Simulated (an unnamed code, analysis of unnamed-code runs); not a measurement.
## CsLiBr2(101): segregation of K_Cs

Question: does neutral K_Cs prefer the (101) surface of CsLiBr2 or the inside, and by how much? The same defect is put at one site in each of several layers from the top towards the middle of one slab. Model: a cell of 48 host atoms with 1 Cs taken out and 1 K put in.

Program: the unnamed code. Level of theory: plane-wave PAW DFT, PBEsol; a slab with vacuum, neutral defects. Results are calculated unless marked as measured.

### Step 1. Starting point

The cell holds 48 atoms: 11 Cs, 12 Li, 24 Br and 1 K. Its edges and angles: a = 10.362 Å, b = 11.201 Å, c = 26.000 Å, α = 90.0°, β = 90.0°, γ = 90.0°. It derives from CsLiBr2 (space group P4/nmm), repeated 2×1×1. Vacuum lies along c. Nearest the centre at fractional (0.750, 0.657, 0.675): K29 at 0.00 Å, Br45 at 3.28 Å, Br46 at 3.55 Å, Br22 at 3.56 Å, Br44 at 3.73 Å, Br48 at 3.76 Å, Li36 at 3.79 Å, Br23 at 3.97 Å.

As a file:

```xyz
48
Lattice="10.3625 0.0000 0.0000 0.0000 11.2005 0.0000 0.0000 0.0000 26.0000" Properties=species:S:1:pos:R:3
Cs    2.5836    2.5742    8.5983
Cs    5.1835    9.4306    8.4534
Cs    2.5908    5.0478   13.1773
Cs    5.1819    0.5355   12.8205
Cs    2.5937    7.3489   17.5398
Cs    5.1874    3.0083   17.3990
Li    5.1827    5.9066    9.8511
Li    2.5940    6.1004    7.2285
Li    5.1823    8.2211   14.3874
Li    2.5926    8.5617   11.6044
Li    5.1818   10.6768   18.7678
Li    2.5945   10.8739   16.1439
Br    2.5923   10.7502   10.5008
Br    5.1753    1.1615    6.9813
Br    5.1845    5.9274    7.0929
Br    2.5915    6.6418    9.6119
Br    2.5946    1.8542   14.9667
Br    5.1777    3.7289   11.0328
Br    5.1835    7.8255   11.8200
Br    2.5934    8.9563   14.1718
Br    2.5915    4.4171   19.0110
Br    5.1842    6.0331   15.4935
Br    5.1833   10.1400   16.3835
Br    2.5915   -0.3572   18.9042
Cs    7.7658    2.5747    8.6003
Cs   10.3653    9.4255    8.4580
Cs    7.7718    5.0505   13.1724
Cs   10.3634    0.5380   12.8224
K     7.7718    7.3588   17.5395
Cs   10.3590    3.0112   17.3937
Li   10.3643    5.9067    9.8544
Li    7.7766    6.1000    7.2272
Li   10.3642    8.2258   14.3901
Li    7.7737    8.5621   11.6057
Li   10.3642   10.6805   18.7636
Li    7.7720   10.8783   16.1422
Br    7.7734   10.7496   10.5001
Br   10.3542    1.1552    6.9860
Br   10.3659    5.9243    7.0919
Br    7.7746    6.6376    9.6118
Br    7.7698    1.8577   14.9624
Br   10.3631    3.7280   11.0337
Br   10.3632    7.8260   11.8232
Br    7.7721    8.9591   14.1716
Br    7.7738    4.4309   19.0168
Br   10.3611    6.0378   15.4955
Br   10.3638   10.1501   16.3773
Br    7.7739   -0.3409   18.9005
```

The cell's shortest repeat is 10.4 Å.

### Step 2. The clean slab

The slab is cut stoichiometric, symmetric and without a dipole, at the in-plane lattice of the database's bulk structure, and all its atoms relax. Miller indices refer to pymatgen's conventional standard cell, whose axes can be ordered otherwise than in the space-group symbol.

Input file slab/input.yaml:

```yaml
crystal:
  lattice:
    - [5.181237, 0.0, 0.0]
    - [0.0, 11.200503, 0.0]
    - [0.0, 0.0, 26.0]
  atoms:
    - { symbol: Cs, position: [0.5, 0.2456522, 0.3321636] }
    - { symbol: Cs, position: [1.0, 0.824294, 0.314487] }
    - { symbol: Cs, position: [0.5, 0.4596415, 0.5088383] }
    - { symbol: Cs, position: [1.0, 0.0382832, 0.4911617] }
    - { symbol: Cs, position: [0.5, 0.6736307, 0.685513] }
    - { symbol: Cs, position: [1.0, 0.2522725, 0.6678364] }
    - { symbol: Li, position: [1.0, 0.5236367, 0.3820669] }
    - { symbol: Li, position: [0.5, 0.5463095, 0.2645837] }
    - { symbol: Li, position: [1.0, 0.737626, 0.5587416] }
    - { symbol: Li, position: [0.5, 0.7602987, 0.4412584] }
    - { symbol: Li, position: [1.0, 0.9516152, 0.7354163] }
    - { symbol: Li, position: [0.5, 0.974288, 0.6179331] }
    - { symbol: Br, position: [0.5, 0.9580551, 0.3968079] }
    - { symbol: Br, position: [1.0, 0.1118912, 0.2498426] }
    - { symbol: Br, position: [1.0, 0.4814758, 0.2791566] }
    - { symbol: Br, position: [0.5, 0.5884704, 0.367494] }
    - { symbol: Br, position: [0.5, 0.1720443, 0.5734826] }
    - { symbol: Br, position: [1.0, 0.3258804, 0.4265174] }
    - { symbol: Br, position: [1.0, 0.6954651, 0.4558313] }
    - { symbol: Br, position: [0.5, 0.8024597, 0.5441687] }
    - { symbol: Br, position: [0.5, 0.3860336, 0.7501574] }
    - { symbol: Br, position: [1.0, 0.5398697, 0.6031921] }
    - { symbol: Br, position: [1.0, 0.9094543, 0.632506] }
    - { symbol: Br, position: [0.5, 0.0164489, 0.7208434] }
basis:
  ecutwfc: 420
  xc_grid: 2
hamiltonian:
  xc: pbesol
kpoints:
  mp_grid: { grid: [4, 2, 1] }
scf:
  occupations: { method: fermi_dirac, width: 0.01 }
  max_iter: 80
relax:
  f_tol: 0.01
  max_steps: 100
  random_displacement: { amplitude: 0.03, seed: 6079 }
output:
  forces: true
  eigenvalues: true
```

Started as:

```
> dft run input.yaml --threads 4 --pin off --max-ram 18841MiB --backend cpu --events-out ev --progress --plain --runs-dir out
```

Numbers of over 12 decimals in the logs are rounded to 6 here.

Output:

```text
[... repeated set-up lines and file paths are left out, and long positions are rounded to six places ...]
The last accepted step is kept in <dir> (removed where the run ends without a failure and the disk answers)
Engine: dft, aarch64-unknown-linux-gnu
Pseudopotentials: kind: paw
Pseudopotential: Cs, paw, valence charge 9, recommended cutoff 420 eV (normal), Cs.paw
Pseudopotential: Li, paw, valence charge 3, recommended cutoff 420 eV (normal), Li.paw
Pseudopotential: Br, paw, valence charge 7, recommended cutoff 420 eV (normal), Br.paw
Functional definition: PBEsol
  exchange = pbesol_x
  correlation = pbesol_c
Crystal: 24 atoms, lattice volume = 1508.844 Å³
Basis set: ecut = 420 eV, 29519 PW (Γ), exchange–correlation on 72×150×360 points (8 copies of the dense FFT grid, shifted against one another)
Bands: 102, of which v1, the nominal top of the filled ones, is band 78 counted from 1 (77 counted from 0)
Symmetry: 1 space group operations
k-points: 6 of 8 (time reversal used)
Non-local potential: Cs, projectors of the file, l = 0: 3, l = 1: 2, l = 2: 2, l = 3: 2
Non-local potential: Li, projectors of the file, l = 0: 3, l = 1: 2, l = 2: 1
Non-local potential: Br, projectors of the file, l = 0: 2, l = 1: 2, l = 2: 2
PAW form: soft (Blöchl's): semilocal exchange-correlation on the pseudo side does not see the compensation charge
PAW frozen core: Cs, regenerated for the run's functional, and the local potential with it (the file was generated under x = pbe(κ = 0.804, μ = 0.219515), c = pbe(β = 0.066725))
PAW frozen core: Br, regenerated for the run's functional, and the local potential with it (the file was generated under x = pbe(κ = 0.804, μ = 0.219515), c = pbe(β = 0.066725))
PAW one-centre angular grid: Cs, 194 points (default); XC on 64 Gauss nodes
PAW one-centre angular grid: Li, 110 points (default); XC on 64 Gauss nodes
PAW one-centre angular grid: Br, 110 points (default); XC on 64 Gauss nodes
Initial density: superposition of atomic densities (neutral atoms: chi_scale 0, normalization atom), corrected by the library's trained network
Initial wavefunctions: pseudopotential atomic-orbital guess
Functional: x = pbesol(κ = 0.804, μ = 0.123457), c = pbesol(β = 0.046)
SCF iter   1: F=—  HF=-67607.255134 eV  |F-HF|=—  |Δ(HF+E_count)|=         —  Δρ=1.23e-3  dr2=6.61e-2  ethr=1.77e-3  ⟨swp⟩=11.5  Hψ=3443  notcnv=0  defer=58
preconditioner: auto → Resta (q_TF=auto, 1.869 Å⁻¹)  ε∞=2.3  [insulator: Δε(μ)=2.403 eV  Ē_g=8.984 eV  σ=0.010 eV  W_gap=1.00  n_scr=178 (ndim 8)  ℏωp=10.1 eV  f_vac=0.442  D(μ)=0.00/eV (n_scr^D=0)  ε∞_Penn≈2.3  vacuum switching on, ρ_ref=5.9e-3 e/Å³]
SCF iter   2: F=—  HF=-67607.251951 eV  |F-HF|=—  |Δ(HF+E_count)|=   3.18e-3  Δρ=6.25e-4  dr2=1.05e-2  ethr=4.24e-5  ⟨swp⟩=3.0  Hψ=1105  notcnv=0  defer=114
[...]
E_nonlocal   = 835.150858
  E_hartree    = 20520.355942
  E_xc         = -4247.645133
  E_vxc        = -2097.344094  (∫ρ·V_xc dr)
  E_paw        = -56452.364676  (= ΣΔE_a)
  E_vpaw       = -340.272905  (= ΣTr[D̂ρ^β])
  E_aug_tail   = 0.000075  (compensation charges beyond the density's cutoff)
  E_ewald      = 12864.520164
  E_core_change = 1.972204  (= ΣΔE_core)
  E_smearing   = -0.000000  (= −TS)
  E_closure    = 0.000000  (closes the sum)
  Σ components = -67608.209338   (vs F -67608.209338, Δ=0.00e0)
--- Forces (eV/Å), atoms counted from 1 ---
  atom   1  Cs     0.00005187    -0.00005780     0.00045468
  atom   2  Cs    -0.00023379    -0.00165342     0.00089834
  atom   3  Cs     0.00012364    -0.00005901    -0.00011700
  atom   4  Cs    -0.00013918     0.00006586     0.00013042
  atom   5  Cs     0.00036499     0.00139882    -0.00080500
  atom   6  Cs    -0.00016096     0.00015169    -0.00039343
  atom   7  Li    -0.00024190     0.00143490     0.00013391
  atom   8  Li    -0.00007369    -0.00028582    -0.00071697
[...]
atom  21  Br    -0.00008527    -0.00133818     0.00096239
  atom  22  Br     0.00024637     0.00026593    -0.00003283
  atom  23  Br     0.00221046     0.00000587     0.00089853
  atom  24  Br    -0.00112862    -0.00001391    -0.00072856
  max |Σ_I F_I| component: 1.13e-6 eV/Å
--- Band table (eV; the first three rows and the last of 6) ---
  k-point 0: bands = ["-46.9720", "-46.9718", "-45.9215", "-45.9214", [... 94 left out ...] "4.5252", "4.6167", "4.8711", "4.9178"]
  k-point 1: bands = ["-46.9720", "-46.9718", "-45.9215", "-45.9214", [... 94 left out ...] "4.5374", "4.6546", "4.6842", "4.7309"]
  [... further k-points left out ...]
--- Relaxed structure (12 steps of the walk, 10 accepted, 0 SCFs on fresh bases) ---
  F+E_penalty+E_count = -67608.20933773 eV   max|allowed force component| = 2.210e-3 eV/Å
  atoms:
    - { symbol: Cs, position: [0.500098, 0.229983, 0.330695] }
    - { symbol: Cs, position: [1.000261, 0.841957, 0.325145] }
    - { symbol: Cs, position: [0.500087, 0.450682, 0.506770] }
    - { symbol: Cs, position: [1.000227, 0.047740, 0.493041] }
    - { symbol: Cs, position: [0.500001, 0.656489, 0.674665] }
    - { symbol: Cs, position: [1.000317, 0.268447, 0.669111] }
    - { symbol: Li, position: [1.000229, 0.527319, 0.378879] }
    - { symbol: Li, position: [0.500105, 0.545136, 0.277975] }
    - { symbol: Li, position: [1.000233, 0.734088, 0.553419] }
    - { symbol: Li, position: [0.500095, 0.764339, 0.446391] }
    - { symbol: Li, position: [1.000230, 0.953318, 0.721835] }
    - { symbol: Li, position: [0.500002, 0.971112, 0.620939] }
    - { symbol: Br, position: [0.500236, 0.959654, 0.403816] }
    - { symbol: Br, position: [1.000089, 0.103629, 0.268554] }
    - { symbol: Br, position: [1.000092, 0.529779, 0.272665] }
    - { symbol: Br, position: [0.500231, 0.592562, 0.369728] }
    - { symbol: Br, position: [0.500239, 0.165574, 0.575474] }
    - { symbol: Br, position: [1.000101, 0.332848, 0.424337] }
    - { symbol: Br, position: [1.000076, 0.698736, 0.454670] }
    - { symbol: Br, position: [0.500222, 0.799702, 0.545139] }
    - { symbol: Br, position: [0.500333, 0.394804, 0.731252] }
    - { symbol: Br, position: [1.000053, 0.538776, 0.595993] }
    - { symbol: Br, position: [0.999988, 0.905847, 0.630084] }
    - { symbol: Br, position: [0.500211, -0.031314, 0.727149] }
[key lines of the parts left out:]
SCF converged after 5 iterations
Free energy (F): -67608.209338 eV
Fermi energy:    0.328370 eV
```

The job ended after 4.5 min (4 threads of Arm Neoverse V2, shared host; peak memory 2.7 GiB; 17 min of CPU time).

Relaxation path:

```tsv
step	energy less that of the first step (eV)	largest force component (eV/Å)
1	0.0000	0.5259
2	-0.5069	0.4724
3	-0.8285	0.1725
4	-0.9213	0.1187
5	-0.9265	0.0672
6	-0.9462	0.0541
7	-0.9455	0.0523
8	-0.9540	0.0092
9	-0.9550	0.0065
10	-0.9550	0.0170
11	-0.9553	0.0025
12	-0.9554	0.0022
```

Relaxation steps 7, 10 were tried and not accepted.

The atoms that moved most (Å, from the sites as typed, ahead of the random displacement, the mean shift of all atoms taken out):

```tsv
atom	dx	dy	dz	length
Br15	0.000	0.538	-0.166	0.563
Br24	0.000	-0.538	0.166	0.563
Br21	0.001	0.095	-0.489	0.498
Br14	0.000	-0.095	0.489	0.498
Li11	0.000	0.016	-0.351	0.351
Li8	0.000	-0.016	0.351	0.351
Cs2	0.001	0.195	0.280	0.341
Cs5	-0.001	-0.195	-0.280	0.341
```

Final coordinates:

```xyz
24
Lattice="5.1812 0.0000 0.0000 0.0000 11.2005 0.0000 0.0000 0.0000 26.0000" Properties=species:S:1:pos:R:3
Cs    2.5911    2.5759    8.5981
Cs    5.1826    9.4303    8.4538
Cs    2.5911    5.0479   13.1760
Cs    5.1824    0.5347   12.8191
Cs    2.5906    7.3530   17.5413
Cs    5.1829    3.0067   17.3969
Li    5.1824    5.9062    9.8509
Li    2.5912    6.1058    7.2274
Li    5.1824    8.2222   14.3889
Li    2.5911    8.5610   11.6062
Li    5.1824   10.6776   18.7677
Li    2.5906   10.8769   16.1444
Br    2.5918   10.7486   10.4992
Br    5.1817    1.1607    6.9824
Br    5.1817    5.9338    7.0893
Br    2.5918    6.6370    9.6129
Br    2.5919    1.8545   14.9623
Br    5.1818    3.7281   11.0328
Br    5.1816    7.8262   11.8214
Br    2.5918    8.9571   14.1736
Br    2.5923    4.4220   19.0126
Br    5.1815    6.0346   15.4958
Br    5.1812   10.1459   16.3822
Br    2.5917   -0.3507   18.9059
```

With the common shift taken out, atoms move by up to 0.56 Å from the bulk-cut sites, and by up to 0.49 Å along the normal.

On a dense mesh the slab's energy differs by under 1 meV an atom, so the sampling is kept; the layers are compared at one sampling, where most of this error should cancel, which was not tested.

### Step 3. Does the supercell reconstruct?

The clean supercell is relaxed from displaced atoms, since a reconstruction that only the larger cell allows would otherwise be counted to the defect.

Input file pristine.relax/input.yaml:

```yaml
crystal:
  lattice:
    - [10.362474, 0.0, 0.0]
    - [0.0, 11.200503, 0.0]
    - [0.0, 0.0, 26.0]
  atoms:
    - { symbol: Cs, position: [0.25004884, 0.22998258, 0.33069531] }
    - { symbol: Cs, position: [0.50013044, 0.84195705, 0.32514457] }
    - { symbol: Cs, position: [0.25004359, 0.45068209, 0.50676986] }
    - { symbol: Cs, position: [0.50011349, 0.04774008, 0.49304087] }
[... 38 atom lines left out ...]
    - { symbol: Br, position: [1.00003821, 0.6987357, 0.45467017] }
    - { symbol: Br, position: [0.75011084, 0.79970152, 0.5451394] }
    - { symbol: Br, position: [0.75016638, 0.39480387, 0.73125224] }
    - { symbol: Br, position: [1.00002658, 0.53877574, 0.59599344] }
    - { symbol: Br, position: [0.99999419, 0.90584709, 0.6300842] }
    - { symbol: Br, position: [0.75010547, -0.03131374, 0.72714888] }
basis:
  ecutwfc: 420
  xc_grid: 2
hamiltonian:
  xc: pbesol
kpoints:
  mp_grid: { grid: [2, 2, 1] }
scf:
  occupations: { method: fermi_dirac, width: 0.01 }
  max_iter: 100
output:
  forces: true
relax:
  f_tol: 0.015
  max_steps: 80
  random_displacement: { amplitude: 0.05, seed: 6088 }
```

Output:

```text
[...]
Crystal: 48 atoms, lattice volume = 3017.688 Å³
Basis set: ecut = 420 eV, 58989 PW (Γ), exchange–correlation on 144×150×360 points (8 copies of the dense FFT grid, shifted against one another)
Bands: 204, of which v1, the nominal top of the filled ones, is band 156 counted from 1 (155 counted from 0)
Symmetry: 1 space group operations
k-points: 4
[...]
SCF iter   1: F=—  HF=-135216.316477 eV  |F-HF|=—  |Δ(HF+E_count)|=         —  Δρ=1.21e-3  dr2=9.16e-2  ethr=1.77e-3  ⟨swp⟩=12.0  Hψ=5042  notcnv=0  defer=64
[...]
SCF iter   6: F=-135216.308737 eV  HF=-135216.308736 eV  |F-HF|=1.91e-7  |Δ(HF+E_count)|=   5.13e-6  Δρ=2.63e-6  dr2=3.16e-7  ethr=1.07e-9  ⟨swp⟩=3.0  Hψ=2702  notcnv=0
SCF 1 converged in 6 iterations: F = -135216.308737 eV  dr2 = 3.16e-7
[...]
- { symbol: Br, position: [0.500292, 0.698528, 0.454669] }
    - { symbol: Br, position: [0.250337, 0.799484, 0.545122] }
[...]
- { symbol: Cs, position: [0.749480, 0.229723, 0.330832] }
    - { symbol: Cs, position: [1.000347, 0.841377, 0.325360] }
    - { symbol: Cs, position: [0.750060, 0.450764, 0.506684] }
    - { symbol: Cs, position: [1.000160, 0.047883, 0.493223] }
    - { symbol: Cs, position: [0.750060, 0.656855, 0.674650] }
    - { symbol: Cs, position: [0.999739, 0.268695, 0.669043] }
    - { symbol: Li, position: [1.000249, 0.527214, 0.379067] }
    - { symbol: Li, position: [0.750526, 0.544473, 0.278025] }
    - { symbol: Li, position: [1.000237, 0.734263, 0.553520] }
    - { symbol: Li, position: [0.750244, 0.764289, 0.446428] }
    - { symbol: Li, position: [1.000232, 0.953423, 0.721732] }
    - { symbol: Li, position: [0.750080, 0.971083, 0.620908] }
[...]
- { symbol: Br, position: [0.750259, 0.395446, 0.731470] }
    - { symbol: Br, position: [0.999934, 0.538911, 0.596033] }
    - { symbol: Br, position: [1.000197, 0.906071, 0.629948] }
    - { symbol: Br, position: [0.750263, -0.030587, 0.726994] }
[key lines of the parts left out:]
SCF converged after 5 iterations
Free energy (F): -135216.418557 eV
Fermi energy:    0.329083 eV
```

Elapsed: 2 min, on 4 threads; peak memory 11 GiB; 7.8 min of CPU time.

Atoms end at most 0.01 Å from the small cell's positions, so the small cell's structure is at least a local minimum.

[end of part 1 of 2]

[Logs are printed without paths, hosts, clocks, repeated set-up lines and the standing remarks that a program may print on its own settings, such as how far it seeks lower states.]

[Hosts, paths, dates, database ids (printed as entryN), source tags and the programs' standing remarks are cut or masked in the printed files.]

[Maps of the electrostatic potential energy from the unnamed code leave out the sawtooth potential of an applied field or a dipole correction, so their vacuum need not be flat.]
